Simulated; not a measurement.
# The 2H-HfCl2 bilayer (2H stacking) under a gate, part 2 of 3

How does the 2H-HfCl2 bilayer (2H stacking) take up charge from its gate?

Plane-wave DFT, PBE-D3(BJ), built-in PAW.

So far. Step 2 (Relaxing the slab): The lattice constant a goes from 3.561 to 3.316 Å.

### Step 3. Gated layer, added electrons 0, start network

The slab is cut off from its images along the normal. A charged sheet stands for each gate, the layer takes the opposite charge, and a barrier ahead of the sheet keeps electrons from leaking to it. The uncharged case sets the zero; a dense mesh is needed because few carriers fill a small part of the zone.

The cell differs from the one that the last finished run ended in (c 51.217 → 50.097 Å).

Input file input.yaml:

```yaml
crystal:
  lattice:
    - [3.3164561911, 0.0, 0.0]
    - [-1.6582280955, 2.872135312, 0.0]
    - [0.0, 0.0, 50.0967940724]
  atoms:
    - { symbol: Cl, position: [0.3333333333, 0.6666666667, 0.4002252114] }
    - { symbol: Hf, position: [0.0, 0.0, 0.4348665254] }
    - { symbol: Cl, position: [0.3333333333, 0.6666666667, 0.4694124031] }
    - { symbol: Cl, position: [0.0, 0.0, 0.5305875969] }
    - { symbol: Hf, position: [0.3333333333, 0.6666666667, 0.5651334746] }
    - { symbol: Cl, position: [0.0, 0.0, 0.5997747886] }
  periodic: [true, true, false]
  symmetry: { detect: true }
kpoints:
  mp_grid: { grid: [48, 48, 1] }
  band_path:
    path: [[0, 0, 0], [0.5, 0, 0], [0.33333333, 0.33333333, 0], [0, 0, 0]]
    npoints: 16
hamiltonian:
  xc: pbe
  dispersion: d3bj
scf:
  occupations: { method: fermi_dirac, width: 0.02585 }
  convergence: { dr2_threshold: 1.0e-10 }
output:
  forces: true
  eigenvalues: true
  dos: { projected: true, e_range: [-3, 3], de: 0.01 }
  write_potential: true
  write_density: true
  volumetric_format: npy
  elf: true
external_charges:
  - { charge: 0, barrier: 10, axis: 3, height: 33.547, sigma: 0.25 }
```

Run with:

```bash
> dft run input.yaml --threads 4 --pin off --max-ram 16384MiB --backend cpu --events-out ev --progress --plain --runs-dir out
```

Numbers of over 12 decimals in the logs are rounded to 6 here.

What it wrote:

```text
[...]
Crystal: 6 atoms, lattice volume = 477.188 Å³
Basis set: ecut = 420 eV, 9479 PW (Γ), exchange–correlation on 48×48×720 points (8 copies of the dense FFT grid, shifted against one another)
Bands: 48, of which v1, the nominal top of the filled ones, is band 40 counted from 1 (39 counted from 0)
Symmetry: 6 space group operations
k-points: 217 of 2304 (time reversal used)
[...]
SCF iter   1: F=—  HF=-35771.292986 eV  |F-HF|=—  |Δ(HF+E_count)|=         —  Δρ=2.55e-3  dr2=3.45e-2  ethr=1.77e-3  ⟨swp⟩=16.2  Hψ=71754  notcnv=0  defer=16
[...]
SCF iter  11: F=-35771.289721 eV  HF=-35771.289721 eV  |F-HF|=1.09e-10  |Δ(HF+E_count)|=  1.46e-10  Δρ=1.18e-7  dr2=5.14e-11  ethr=1.00e-12  ⟨swp⟩=21.9  Hψ=108875  notcnv=0
SCF 1 converged in 11 iterations: F = -35771.289721 eV  dr2 = 5.14e-11
[...]
NSCF: frozen V_eff on 49 k-points
WARN: The output density's exchange-correlation potential varies sharply where the density is thin. Do not read a vacuum level from v_tot or v_xc, or from such a field of the output density. On a cell that repeats whose density bears no net charge and no dipole along the vacuum's axis use v_es (v_loc + v_h of the components); under efield.dipole_correction with no amplitude use v_es + v_field, which holds any externa [...]
SCF converged after 11 iterations
Free energy (F): -35771.289721 eV
[...]
Internal energy: -35771.289721 eV  (E = F + TS)
E sigma→0 (E₀):  -35771.289721 eV
Fermi energy:    -3.271063 eV
[...]
--- Forces (eV/Å), atoms and charges each counted from 1 ---
  atom   1  Cl     0.00000000    -0.00000000    -0.00280678
  atom   2  Hf    -0.00000000     0.00000000    -0.00176905
  atom   3  Cl     0.00000000    -0.00000000     0.00381591
  atom   4  Cl    -0.00000000     0.00000000    -0.00347969
  atom   5  Hf     0.00000000    -0.00000000     0.00022579
  atom   6  Cl    -0.00000000     0.00000000     0.00139801
  external charge   1     0.00000000     0.00000000     0.00261631
  max |Σ_I F_I| component, the external charges' with the atoms': 5.06e-7 eV/Å
--- Band table (eV; the first three rows and the last of 217) ---
  k-point 0: bands = [... 36 lower, -8.0798, -8.0798, -4.7145, -4.4059, -2.3526, -2.3526, -2.3130, -2.3130, ... 4 higher]
  k-point 1: bands = [... 36 lower, -8.0920, -8.0855, -4.7107, -4.4063, -2.3620, -2.3462, -2.3253, -2.3063, ... 4 higher]
  k-point 2: bands = [... 36 lower, -8.1282, -8.1025, -4.6996, -4.4080, -2.3875, -2.3608, -2.3269, -2.2864, ... 4 higher]
  k-point 216: bands = [... 36 lower, -9.3008, -9.3003, -3.7212, -3.6744, -1.5013, -1.1218, -1.0346, -1.0346, ... 4 higher]
```

The job ended after 3.8 min (4 threads of Arm Neoverse V1, shared host; peak memory 3.1 GiB; 15 min of CPU time).

In the SCF lines HF is the Harris–Foulkes energy and dr2 the Hartree energy of the density residual, in eV; the loop may stop once dr2 is under the threshold and the program's other checks hold. Hψ counts applications of the Hamiltonian.

Numbers from this step:

| Quantity | Value |
| --- | --- |
| gap along the path | 0.8451 eV |
| smallest direct gap along the path | 1.728 eV |
| gap, the smaller of path and mesh | 0.8451 eV |
| potential beyond the upper barrier and gate, less the barrier, from the Fermi level | 3.262 eV |

Running mean over a fixed 2.6 Å (it still follows the layers) of the planar mean; beyond a gate it holds the 10 eV model barrier. Table of electron's electrostatic potential energy less the Fermi level by z:

z (Å), electron's electrostatic potential energy less the Fermi level (eV) and a bar from the least value:
```
        4        3.3 #################
        6        3.3 #################
        8        3.3 #################
       10        3.3 #################
       12        3.3 #################
       14        3.3 #################
       16        3.3 #################
       18        2.8 ################
       20       -5.3 ######
       22       -9.5 
       24       -3.5 ########
       26       -3.2 ########
       28       -9.6 
       30       -5.8 #####
       32        2.7 ################
       34       10.0 ##########################
       36       13.3 ##############################
       38       13.3 ##############################
       40       13.3 ##############################
       42       13.3 ##############################
       44       13.3 ##############################
       46       13.3 ##############################
```

The density of states has structure finer than the step of the table below, so its rows give means over 0.1 eV, whole bins alone (the curve runs from -3 to 1.68 eV). Peaks (eV: height): -1.32: 12.3, -1.14: 5.74, 0.56: 3.18, 0.74: 5.75.

The density of states by energy, zero at the Fermi level of the run, which the smearing sets inside the gap; means over each step:

```
energy (eV)  density of states (states/eV a cell)
       -1.9                                     0
       -1.8                                  1.61
       -1.7                                  3.07
       -1.6                                  3.97
       -1.5                                  4.34
       -1.4                                  7.05
       -1.3                                  8.23
       -1.2                                  3.73
       -1.1                                  2.34
       -1.0                                  1.34
       -0.9                                  1.14
       -0.8                                 0.982
       -0.7                                 0.858
       -0.6                                 0.752
       -0.5                                 0.652
       -0.4                                 0.130
       -0.3                                     0
       -0.2                                     0
       -0.1                                     0
        0.0                                     0
        0.1                                     0
        0.2                                     0
        0.3                                     0
        0.4                                0.0841
        0.5                                  1.76
        0.6                                  2.08
        0.7                                  3.22
        0.8                                  3.39
        0.9                                  2.55
        1.0                                  2.55
        1.1                                  2.45
        1.2                                  2.37
        1.3                                  2.33
        1.4                                  2.30
        1.5                                  2.38
        1.6                                  2.46
```

Projected DOS per atom over height of the atomic layer and energy from the Fermi level. Layers: Cl Hf Cl Cl Hf Cl from below.

Ten even steps from '_' (0.00 states/eV) to '@' (3.01 states/eV), each cell a mean:
```
__--____--__
__::____::__
__--____--__
__--____--__
__--____--__
__::____..__
____________
____________
____________
____________
____________
__..____..__
__..____..__
__++____++__
__@@____@@__
__++____++__
__..____..__
____________
____________
____________
____________
____________
```
Columns: height of the atomic layer (Å) from 20.1 to 30.0 (not evenly spaced); rows upwards: energy from the Fermi level (eV) from -2.98 to 1.67.

The electronic bands at the labelled points (eV, zero at the Fermi level of the run, which the smearing sets inside the gap):

```
  point  band 37  band 38  band 39  band 40  band 41  band 42  band 43  band 44
      Γ    -4.81    -4.81    -1.44    -1.13     0.92     0.92     0.96     0.96
halfway    -5.15    -5.10    -1.49    -1.43     0.78     1.04     1.83     1.94
      M    -5.27    -5.19    -1.82    -1.71     1.94     2.18     2.30     2.61
halfway    -5.98    -5.88    -1.22    -1.12     2.10     2.29     2.40     2.45
      K    -6.03    -6.03    -0.45    -0.40     1.77     2.15     2.24     2.24
halfway    -5.44    -5.38    -1.36    -1.30     0.55     0.85     2.16     2.40
      Γ    -4.81    -4.81    -1.44    -1.13     0.92     0.92     0.96     0.96
```

ELF in the ca plane at fractional y = 0.667, with atoms of Cl and Hf within 0.2 Å of it. It is the smooth field of the valence electrons, not physical close to the nuclei.

Ten even steps from '0' (0.00) to '9' (0.89), each cell a mean:
```
00000000000000000012321133102221000478874222
00000000000000000001110134201110001578885333
00000000000000001346652122114665200368873122
00000000000000024789996211258999720135531255
00000000000000137999898411389889950001212689
00000000000000147997478521488469961000114899
00000000000000147998688511488679960000114899
00000000000000026899997311279999830013321478
00000000000000012578874122137887400256752133
```
Columns run along c (16.0 Å, from fractional 0.26 to 0.58 of the cell), rows up along a (3.3 Å). Atoms in or near the plane, at fractional coordinates: Cl at (0.40, 0.33), Cl at (0.47, 0.33), Hf at (0.57, 0.33).

Valence density in the ca plane at fractional y = 0.667, with atoms of Cl and Hf within 0.2 Å of it. It is the smooth field of the valence electrons, not physical close to the nuclei.

Ten steps, logarithmic in the rise over the least value, from '0' (0 e/Å³) to '9' (27 e/Å³), each cell a mean:
```
00000000000000000000011122211000000012221111
00000000000000000000000123210000000012221111
00000000000000000001111122111110000011211111
00000000000000000023322111112332100001111345
00000000000000000134442111123443200000012588
00000000000000000233243110134234200000013799
00000000000000000233343111124333200000013699
00000000000000000123432111123333100000112466
00000000000000000012221111112221000001111122
```
Columns run along c (16.0 Å, from fractional 0.26 to 0.58 of the cell), rows up along a (3.3 Å). Atoms in or near the plane, at fractional coordinates: Cl at (0.40, 0.33), Cl at (0.47, 0.33), Hf at (0.57, 0.33).

Electrostatic potential energy in the ca plane at fractional y = 0.667, with atoms of Cl and Hf within 0.2 Å of it. With pseudopotentials it is smooth inside the atoms' cores, unlike the true potential.

Ten even steps from '0' (-50 eV) to '9' (0 eV), each cell a mean:
```
99999999999999999999998766789999999998888888
99999999999999999999998766789999999998789988
99999999999999999999988777788999999998888877
99999999999999999986578888887568999999987543
99999999999999999851027888873014899999986211
99999999999999999830005899860002799999985111
99999999999999999840006899861002899999985111
99999999999999999973247888885236999999987421
99999999999999999998888877888889999999888766
```
Columns run along c (16.0 Å, from fractional 0.26 to 0.58 of the cell; values clipped at the 3rd and 97th percentile), rows up along a (3.3 Å). Atoms in or near the plane, at fractional coordinates: Cl at (0.40, 0.33), Cl at (0.47, 0.33), Hf at (0.57, 0.33).

The gap, the smaller of path and mesh, is 0.845 eV.

### Step 4. Gated layer, added electrons 1×10¹³ per cm², start atoms

input.yaml, the sections that differ from step 3:

```yaml
total_charge: -0.009525
kpoints:
  mp_grid: { grid: [48, 48, 1] }
output:
  forces: true
  eigenvalues: true
  write_potential: true
  write_density: true
  volumetric_format: npy
external_charges:
  - { charge: 0, barrier: 10, axis: 3, height: 33.547, sigma: 0.25 }
  - { charge: 0.009525, axis: 3, height: 35.047, sigma: 0.5 }
# crystal, hamiltonian, scf: as in step 3
```

What it wrote:

```text
[...]
Crystal: 6 atoms, lattice volume = 477.188 Å³
Basis set: ecut = 420 eV, 9479 PW (Γ), exchange–correlation on 48×48×720 points (8 copies of the dense FFT grid, shifted against one another)
Bands: 49, of which v1, the nominal top of the filled ones, is band 40 counted from 1 (39 counted from 0)
Symmetry: 6 space group operations
k-points: 217 of 2304 (time reversal used)
[...]
SCF iter  14: F=-35771.313561 eV  HF=-35771.313561 eV  |F-HF|=1.16e-9  |Δ(HF+E_count)|=  4.95e-10  Δρ=1.33e-7  dr2=9.25e-11  ethr=1.00e-12  ⟨swp⟩=27.9  Hψ=114144  notcnv=0
SCF 1 converged in 14 iterations: F = -35771.313561 eV  dr2 = 9.25e-11
  Residual-converged pass: ⟨swp⟩=1.0  Hψ=11547  notcnv=0  max |occ|·‖R‖ = 7.1e-9 eV (tolerance 1.0e-8 eV)  dr2=9.25e-11  dr2_onsite=1.56e-11  max |Δocc| = 4.0e-12
[...]
SCF converged after 14 iterations
Free energy (F): -35771.313561 eV
[...]
Internal energy: -35771.312673 eV  (E = F + TS)
E sigma→0 (E₀):  -35771.313117 eV
Entropy (-TS):   -0.000889 eV (-0.148 meV/atom)
Fermi energy:    -2.497805 eV
[...]
--- Forces (eV/Å), atoms and charges each counted from 1 ---
  atom   1  Cl     0.00000000    -0.00000000    -0.00546327
  atom   2  Hf    -0.00000000     0.00000000    -0.00886627
  atom   3  Cl     0.00000000    -0.00000000     0.01358201
  atom   4  Cl    -0.00000000     0.00000000    -0.00308307
  atom   5  Hf     0.00000000     0.00000000    -0.02979825
  atom   6  Cl     0.00000000     0.00000000     0.03145202
  external charge   1     0.00000000     0.00000000     0.00303753
  external charge   2     0.00000000     0.00000000    -0.00086159
  max |Σ_I F_I| component, the external charges' with the atoms': 8.84e-7 eV/Å
--- Band table (eV; the first three rows and the last of 217) ---
  k-point 0: bands = [... 36 lower, -7.6651, -7.6651, -4.3469, -4.0212, -2.0054, -2.0054, -1.8989, -1.8989, ... 5 higher]
  k-point 1: bands = [... 36 lower, -7.6775, -7.6708, -4.3432, -4.0215, -2.0158, -1.9989, -1.9105, -1.8924, ... 5 higher]
  k-point 2: bands = [... 36 lower, -7.7142, -7.6880, -4.3323, -4.0228, -2.0450, -1.9794, -1.9429, -1.8726, ... 5 higher]
  k-point 216: bands = [... 36 lower, -8.9672, -8.8806, -3.3712, -3.2625, -1.1311, -0.7397, -0.7030, -0.6056, ... 5 higher]
```

The job ended after 4.2 min (4 threads; peak memory 3.2 GiB).

This step gave:

| Item | Value |
| --- | --- |
| energy at zero smearing | -35771.3131 eV |
| potential beyond the upper barrier and gate, less the barrier, from the Fermi level | 2.054 eV |

Against the uncharged case this takes +1.21 V.

### Step 5. Gated layer, added electrons 3×10¹³ per cm², start atoms

input.yaml, as its differences from that of step 4:

```diff
@@ -14,3 +14,3 @@
   symmetry: { detect: true }
-total_charge: -0.009525
+total_charge: -0.028576
 kpoints:
@@ -31,2 +31,2 @@
   - { charge: 0, barrier: 10, axis: 3, height: 33.547, sigma: 0.25 }
-  - { charge: 0.009525, axis: 3, height: 35.047, sigma: 0.5 }
+  - { charge: 0.028576, axis: 3, height: 35.047, sigma: 0.5 }
```

What it wrote:

```text
[...]
Crystal: 6 atoms, lattice volume = 477.188 Å³
Basis set: ecut = 420 eV, 9479 PW (Γ), exchange–correlation on 48×48×720 points (8 copies of the dense FFT grid, shifted against one another)
Bands: 49, of which v1, the nominal top of the filled ones, is band 40 counted from 1 (39 counted from 0)
Symmetry: 6 space group operations
k-points: 217 of 2304 (time reversal used)
[...]
--- Band table (eV; the first three rows and the last of 217) ---
  k-point 0: bands = [... 36 lower, -6.8703, -6.8703, -3.6261, -3.2537, -1.2940, -1.2940, -1.1032, -1.1032, ... 5 higher]
  k-point 1: bands = [... 36 lower, -6.8828, -6.8760, -3.6224, -3.2537, -1.3051, -1.2875, -1.1147, -1.0967, ... 5 higher]
  k-point 2: bands = [... 36 lower, -6.9197, -6.8932, -3.6119, -3.2541, -1.3361, -1.2679, -1.1465, -1.0770, ... 5 higher]
  k-point 216: bands = [... 36 lower, -8.2573, -8.0904, -2.6578, -2.4673, -0.4043, 0.0065, 0.0220, 0.1895, ... 5 higher]
[key lines of the parts left out:]
SCF converged after 14 iterations
Free energy (F): -35771.339712 eV
Fermi energy:    -1.746270 eV
```

The job ended after 3.9 min (4 threads; peak memory 3.2 GiB).

Against the uncharged case this takes +2.76 V.

### Step 6. Gated layer, added electrons 6×10¹³ per cm², start atoms

input.yaml, as its differences from that of step 5:

```diff
@@ -14,3 +14,3 @@
   symmetry: { detect: true }
-total_charge: -0.028576
+total_charge: -0.057152
 kpoints:
@@ -31,2 +31,2 @@
   - { charge: 0, barrier: 10, axis: 3, height: 33.547, sigma: 0.25 }
-  - { charge: 0.028576, axis: 3, height: 35.047, sigma: 0.5 }
+  - { charge: 0.057152, axis: 3, height: 35.047, sigma: 0.5 }
```

What it wrote:

```text
[...]
Crystal: 6 atoms, lattice volume = 477.188 Å³
Basis set: ecut = 420 eV, 9479 PW (Γ), exchange–correlation on 48×48×720 points (8 copies of the dense FFT grid, shifted against one another)
Bands: 49, of which v1, the nominal top of the filled ones, is band 40 counted from 1 (39 counted from 0)
Symmetry: 6 space group operations
k-points: 217 of 2304 (time reversal used)
[...]
--- Band table (eV; the first three rows and the last of 217) ---
  k-point 0: bands = [... 36 lower, -5.7395, -5.7395, -2.5695, -2.1391, -0.2234, -0.2234, 0.0280, 0.0280, ... 5 higher]
  k-point 1: bands = [... 36 lower, -5.7521, -5.7453, -2.5658, -2.1388, -0.2355, -0.2169, 0.0165, 0.0346, ... 5 higher]
  k-point 2: bands = [... 36 lower, -5.7891, -5.7624, -2.5552, -2.1384, -0.2697, -0.1971, -0.0154, 0.0543, ... 5 higher]
  k-point 216: bands = [... 36 lower, -7.1851, -6.9624, -1.5855, -1.3363, 0.6603, 1.0756, 1.1305, 1.3131, ... 5 higher]
[key lines of the parts left out:]
SCF converged after 17 iterations
Free energy (F): -35771.328796 eV
Fermi energy:    -0.672611 eV
```

Elapsed: 4.4 min, on 4 threads; peak memory 3.2 GiB.

Against the uncharged case this takes +4.97 V.

### Step 7. Gated layer, added electrons 10×10¹³ per cm², start atoms

input.yaml, as its differences from that of step 6:

```diff
@@ -14,3 +14,3 @@
   symmetry: { detect: true }
-total_charge: -0.057152
+total_charge: -0.095253
 kpoints:
@@ -31,2 +31,2 @@
   - { charge: 0, barrier: 10, axis: 3, height: 33.547, sigma: 0.25 }
-  - { charge: 0.057152, axis: 3, height: 35.047, sigma: 0.5 }
+  - { charge: 0.095253, axis: 3, height: 35.047, sigma: 0.5 }
```

What it wrote:

```text
[...]
Crystal: 6 atoms, lattice volume = 477.188 Å³
Basis set: ecut = 420 eV, 9479 PW (Γ), exchange–correlation on 48×48×720 points (8 copies of the dense FFT grid, shifted against one another)
Bands: 49, of which v1, the nominal top of the filled ones, is band 40 counted from 1 (39 counted from 0)
Symmetry: 6 space group operations
k-points: 217 of 2304 (time reversal used)
[...]
--- Band table (eV; the first three rows and the last of 217) ---
  k-point 0: bands = [... 36 lower, -4.3752, -4.3752, -1.2655, -0.7835, 1.1178, 1.1178, 1.2557, 1.3922, ... 5 higher]
  k-point 1: bands = [... 36 lower, -4.3878, -4.3810, -1.2616, -0.7831, 1.0990, 1.1244, 1.2732, 1.3817, ... 5 higher]
  k-point 2: bands = [... 36 lower, -4.4247, -4.3981, -1.2501, -0.7820, 1.0504, 1.1442, 1.3158, 1.3556, ... 5 higher]
  k-point 216: bands = [... 36 lower, -5.8446, -5.5987, -0.2431, 0.0277, 1.9776, 2.4141, 2.4819, 2.6548, ... 5 higher]
[key lines of the parts left out:]
SCF converged after 17 iterations
Free energy (F): -35771.227335 eV
Fermi energy:    0.623572 eV
```

Elapsed: 4.2 min, on 4 threads; peak memory 3.2 GiB.

Against the uncharged case this takes +7.63 V.

(Part 2 of 3 ends here.)

[Logs are printed without paths, hosts, clocks, repeated set-up lines and the standing remarks that a program may print on its own settings, such as how far it seeks lower states.]

[Hosts, paths, dates, database ids (printed as entryN), source tags and the programs' standing remarks are cut or masked in the printed files.]

[Maps of the electrostatic potential energy from the program leave out the sawtooth potential of an applied field or a dipole correction, so their vacuum need not be flat; planar profiles and work functions include it.]
